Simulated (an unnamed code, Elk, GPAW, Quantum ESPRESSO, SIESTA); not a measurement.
# One structure in several programs: BaZnAsF (P1, 8 atoms in the cell)

Self-consistent single point.

```
BaZnAsF
1.0
    4.29923     0.00000     0.00000
    0.00000     4.29923     0.00000
    0.00000     0.00000     9.62169
Ba Zn As F
2 2 2 2
Cartesian
 -0.02786   2.33053   7.95242
  2.21567  -0.08286   1.69319
  2.21420   2.22958   4.70470
  0.04196  -0.03780   4.90469
  0.04393   2.07501   3.28666
  1.94148  -0.03272   6.30300
  2.07229   2.19876  -0.00748
  0.09677  -0.08206   0.02789
```

Shared settings, as the unnamed code writes them: kpoints.mp_grid.grid = 3 3 2; scf.occupations.method = fermi_dirac; scf.occupations.width = 0.0007 Ry. Potentials and cutoffs stand in the table.

| code | model | pressure (GPa) | largest force (eV/Å) | gap on the mesh (eV) | cutoff |
|---|---|---|---|---|---|
| Quantum ESPRESSO | PBEsol, SSSP 1.1.2 precision (PBE) pseudopotentials | -3.18 | 1.120 | 0.311 | 75 Ry |
| unnamed code | PBEsol, PAW files made with PBE | -3.49 | 1.087 | 0.334 | 30.9 Ry |
| Elk | PBEsol, all-electron FP-LAPW, Elk's shipped species files, default APW+lo basis | – | – | 0.297 | rgkmax 7 |
| SIESTA | GGA PBEsol, numerical atomic orbitals TZP, PseudoDojo PBEsol standard norm-conserving potentials (rewritten from UPF to PSML) | -3.72 | 1.428 | 0.663 | grid 300 Ry |
| GPAW | PBEsol, GPAW PAW datasets PBEsol (made by gpaw-setup) | – | 1.109 | 0.337 | 900 eV |

Size of the force on each atom (eV/Å): Sizes of forces hide their directions.

```csv
code,Ba1,Ba2,Zn3,Zn4,As5,As6,F7,F8
Quantum ESPRESSO,1.025,0.949,0.450,1.120,0.412,1.018,0.328,0.436
unnamed code,1.022,0.967,0.443,1.087,0.416,0.982,0.316,0.409
SIESTA,1.133,0.737,0.527,1.309,0.309,1.428,0.394,0.587
GPAW,1.012,0.925,0.453,1.109,0.443,1.020,0.335,0.452
```

A dash marks a value that a program does not give, or that is left out as unsure.

Gaps are read on the mesh.

The spread over the programs that give each value: pressure within 0.54 GPa; largest force within 0.341 eV/Å; gap on the mesh within 0.366 eV.

SIESTA uses small atom-centred bases, whose incompleteness enters pressures, forces and empty levels differently from a plane-wave cutoff. Elk treats all electrons, but the usual bases taken here (sphere radii, linearisation, local orbitals, empty states) were not tested for convergence, so the values are no reference for the others. The unnamed code's pressure is given at a fixed set of plane waves, as the other plane-wave codes print theirs; with its correction for the finite basis it is -3.36 GPa. The pressure of GPAW is left out: its cutoff lies under the one at which its stress was checked. In the gap, SIESTA (by 0.329) lies more than 0.12 eV from the median of the plane-wave programs. In the force vectors, SIESTA (by 0.437) lies more than 0.08 eV/Å from the median of the plane-wave programs.

The shared mesh is coarse (it stands for a supercell whose shortest vector is 13 Å), so the values are not converged in it.

The starting cell comes from a database of computed structures (which also holds hypothetical and non-ambient phases and stackings), without a prior relaxation at this level. Its atoms were displaced at random from the sites of space group no. 129.

Left out of this page: CP2K (unsound by tests on forces, stress, charge or solver warnings).

Keys are those of the unnamed code.
